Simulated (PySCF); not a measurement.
Gas-phase reaction: WCl6 + O3 → WO3 + 6 Cl

Computed with PySCF (xtb for GFN2) and rigid-rotor harmonic-oscillator thermochemistry at 1 bar. † marks an energy on the PBE0/def2-TZVP geometry and frequencies; other levels use their own. MP2 freezes the core. Open shells (unrestricted): Cl (multiplicity 2, electronic degeneracy 6); the rest are closed-shell singlets. GFN2 has no spin-polarisation term. Spin-orbit splitting is ignored; it lowers the true energy and changes the entropy of Cl. W: scalar-relativistic def2 core potential, no spin-orbit coupling. MP2 isn't extrapolated to the basis-set limit; its ΔH°(298 K) is 621.2 kJ in def2-SVP and 771.3 kJ in def2-TZVPP. The harmonic model lacks anharmonicity and excited electronic states, which grow with temperature; levels with a mode under 35 cm⁻¹ are left out. Strong static correlation: O3. Soft modes under 120 cm⁻¹ make the harmonic entropy rough for WCl6.

ΔH° and ΔS° at 298 K: GFN2-xTB 1283 kJ, 635 J/K; MP2/def2-SVP† 621 kJ, 641 J/K; PBE/def2-TZVP† 900 kJ, 641 J/K; PBE0/def2-TZVP 795 kJ, 641 J/K; r2SCAN/def2-TZVP† 856 kJ, 641 J/K.

Task: With the heat capacities included, give log10 K (1 bar) at 1400, 1600, 1800, 2000, 2500 K from GFN2-xTB, MP2/def2-SVP†, PBE/def2-TZVP†, PBE0/def2-TZVP, r2SCAN/def2-TZVP†.

Result: 
```csv
T (K),GFN2-xTB,MP2/def2-SVP†,PBE/def2-TZVP†,PBE0/def2-TZVP,r2SCAN/def2-TZVP†
1400,-14.7,10.2,-0.2,3.7,1.4
1600,-8.7,13.1,4.0,7.4,5.4
1800,-4.1,15.3,7.2,10.3,8.5
2000,-0.4,17.1,9.8,12.5,11.0
2500,6.3,20.3,14.4,16.6,15.4
```
